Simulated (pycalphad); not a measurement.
Computed with pycalphad from the COST 507 light-alloy database (1999), at 1 atm. The database dates from 1999; later assessments differ in places, in temperatures and in the compounds included. Phase fractions are per mole of atoms.

**Question.** Give the equilibrium state of Al-57.6Li (at.%) at 177 °C.

**Answer.** AL2LI3, fraction 0.703, with 60.0 Li at.%; ALLI, fraction 0.297, with 51.9 Li at.%.

**Question.** Give the equilibrium state of Al-57.6Li (at.%) at 527 °C.

**Answer.** ALLI, fraction 0.900, with 55.4 Li at.%; LIQUID, fraction 0.100, with 77.0 Li at.%.

Database names, with the compositions (at.%) that they take in these runs: ALLI: Li 51-55 Al 45-49; AL2LI3: Li 60 Al 40.
